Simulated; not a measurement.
Input file for the program: R-r2SCAN/def2-TZVPP on C4H8 (SMILES C=CCC), a point of a torsion scan.

Input for the program:
```yaml
crystal:
  periodic: [false, false, false]
  atoms:
    - {symbol: C, position_ang: [1.33338239, 1.61500791, -0.73988464]}
    - {symbol: C, position_ang: [0.71385684, 0.48700791, -0.44975759]}
    - {symbol: C, position_ang: [-0.10114114, 0.25600794, 0.78269392]}
    - {symbol: C, position_ang: [-1.54677443, -0.09317878, 0.42987072]}
    - {symbol: H, position_ang: [1.29935678, 2.46576146, -0.07850739]}
    - {symbol: H, position_ang: [1.90501843, 1.73902882, -1.64410572]}
    - {symbol: H, position_ang: [0.76132458, -0.35191348, -1.13284907]}
    - {symbol: H, position_ang: [0.33571905, -0.57179475, 1.34937835]}
    - {symbol: H, position_ang: [-0.08002415, 1.14705693, 1.41294763]}
    - {symbol: H, position_ang: [-2.12761236, -0.26838400, 1.33248619]}
    - {symbol: H, position_ang: [-1.58389244, -0.99067540, -0.18396384]}
    - {symbol: H, position_ang: [-2.00674998, 0.72130761, -0.12535369]}
basis:
  gaussian:
    orbitals: def2-TZVPP
hamiltonian:
  xc: {name: r2SCAN}
scf: {lower_state_search: off}
```

The log:

```
WARN dft: RAYON_NUM_THREADS=2 ignored (pool sized by the plan → 2); use --threads N
Functional definition: r2SCAN
these checks for a lower state are left out or cut short: stability, starts, cluster_reference, orbital_swaps, neighbouring_geometries, increment
integrals: 0.13 GiB planned
1192 factors; their error is unknown
mean field: 1.13 GiB planned
mean field evaluation 1: about -4264.1540 eV, gradient 7.2e1 eV
mean field evaluation 2: about -4254.8218 eV, gradient 9.2e1 eV
mean field evaluation 4: about -4276.6486 eV, gradient 1.0e1 eV
mean field evaluation 8: about -4276.9122 eV, gradient 2.1e-1 eV
mean field evaluation 16: about -4276.8762 eV, gradient 8.0e-4 eV
mean field -4276.87618920 eV, -157.1723009823 hartree, gradient 4.6e-6 eV, S^2 0.000000; 0 other end points of the search recorded, 0 dependent functions left out
reference -4276.87620132 eV, -157.1723014276 hartree; 16, 16 occupied and 220, 220 virtual orbitals, 1192 factors
Total energy: -4276.87620132 eV, -157.1723014276 hartree
Checks for a lower state left out: stability, starts, cluster_reference, orbital_swaps, neighbouring_geometries, increment
```

Self-consistency was reached.

Cost: roughly 3.0 core-seconds.
